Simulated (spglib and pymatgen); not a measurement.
Simulated powder pattern, Cu Kα, λ = 1.54184 Å (kinematic, ideal powder, no thermal factors, no anomalous dispersion; the 14 strongest lines at most, above 1 %, up to 2θ = 90°):

```json
[
 {"2θ (°)": "17.10", "I/Imax (%)": "8.8"},
 {"2θ (°)": "26.38", "I/Imax (%)": "21"},
 {"2θ (°)": "29.02", "I/Imax (%)": "51"},
 {"2θ (°)": "31.29", "I/Imax (%)": "100"},
 {"2θ (°)": "39.87", "I/Imax (%)": "9.7"},
 {"2θ (°)": "43.20", "I/Imax (%)": "69"},
 {"2θ (°)": "44.84", "I/Imax (%)": "37"},
 {"2θ (°)": "51.54", "I/Imax (%)": "9.2"},
 {"2θ (°)": "54.30", "I/Imax (%)": "35"},
 {"2θ (°)": "65.29", "I/Imax (%)": "12"},
 {"2θ (°)": "69.36", "I/Imax (%)": "9.7"},
 {"2θ (°)": "72.99", "I/Imax (%)": "14"},
 {"2θ (°)": "74.18", "I/Imax (%)": "16"},
 {"2θ (°)": "81.55", "I/Imax (%)": "21"}
]
```

Task: To which candidate does the pattern belong?
A) RbAg3Se2, C2/m (No. 12), a = 16.6371 Å, b = 4.3959 Å, c = 8.9979 Å, α = γ = 90.00°, β = 113.61°
B) Gd2SeO2, P-3m1 (No. 164), a = b = 3.8929 Å, c = 6.8789 Å, α = β = 90.00°, γ = 120.00°
C) GdAgSe2, I4₁md (No. 109), a = b = 5.7166 Å, c = 12.3090 Å, α = β = γ = 90.00°
D) RbGdSe2, R-3m, hexagonal axes (No. 166), a = b = 4.2719 Å, c = 23.8260 Å, α = β = 90.00°, γ = 120.00°

Result: C, GdAgSe2, I4₁md (No. 109), a = b = 5.7166 Å, c = 12.3090 Å, α = β = γ = 90.00°

Other candidates: Gd2SeO2, DFT-relaxed, Materials Project mp-13973; RbGdSe2, DFT-relaxed, Materials Project mp-10781; RbAg3Se2, DFT-relaxed, Materials Project mp-10477.

Structure: Materials Project mp-582282, relaxed with DFT. Worked out with spglib and pymatgen to 0.01 Å.
